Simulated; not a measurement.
Input (CCSD(T)/6-31G):

Input for the program:
```yaml
crystal:
  periodic: [false, false, false]
  atoms:
    - {symbol: Si, position_ang: [0.00745665, -0.03441477, 0.64281757]}
    - {symbol: Br, position_ang: [-1.20138404, -1.73226734, -0.16477126]}
    - {symbol: Br, position_ang: [2.10477052, -0.16420213, -0.11917239]}
    - {symbol: Br, position_ang: [-0.90636913, 1.91023537, 0.02681663]}
basis:
  gaussian:
    orbitals: 6-31G
magnetization: {spin_polarized: true, initial_magnetization: 1}
correlation: {method: ccsd_t, electrons: outside_noble_gas}
```

Output:

```
Functional definition: HF
integrals: 0.19 GiB planned
932 factors; integrals over basis functions are off by at most 5.1e-4 eV
mean field: 0.85 GiB planned
mean field evaluation 1: about -217828.0466 eV, gradient 1.3e1 eV
mean field evaluation 2: about -217828.0543 eV, gradient 1.3e1 eV
mean field evaluation 4: about -217829.8045 eV, gradient 1.6e0 eV
mean field evaluation 8: about -217829.8835 eV, gradient 1.7e-1 eV
mean field evaluation 16: about -217829.8474 eV, gradient 8.3e-1 eV
mean field evaluation 32: about -217825.4839 eV, gradient 1.3e-1 eV
mean field -217829.88480912 eV, -8005.1006163361 hartree, gradient 2.5e-6 eV, S^2 0.756182; 0 other end points of the search recorded, 0 dependent functions left out
47 core orbitals not correlated
reference -217829.88480912 eV, -8005.1006163361 hartree; 13, 12 occupied and 40, 41 virtual orbitals, 932 factors
second order -4.22115866 eV of doubles, -0.00000000 eV of singles
coupled cluster: 0.27 GiB planned
cycle   1  -4.61030307 eV  change   -3.9e-1 eV  update   7.9e-2
cycle   2  -4.78658617 eV  change   -1.8e-1 eV  update   2.5e-2
cycle   3  -4.82433794 eV  change   -3.8e-2 eV  update   1.2e-2
cycle   4  -4.82358478 eV  change    7.5e-4 eV  update   4.3e-3
cycle   5  -4.82351457 eV  change    7.0e-5 eV  update   1.7e-3
cycle   6  -4.82372255 eV  change   -2.1e-4 eV  update   5.9e-4
cycle   7  -4.82366134 eV  change    6.1e-5 eV  update   2.1e-4
cycle   8  -4.82373972 eV  change   -7.8e-5 eV  update   7.8e-5
cycle   9  -4.82374594 eV  change   -6.2e-6 eV  update   3.0e-5
perturbative correction -0.14211043 eV, -0.0052224620 hartree
Total energy: -217834.85066549 eV, -8005.2831081916 hartree
```

It need not be the lowest isomer of its formula.
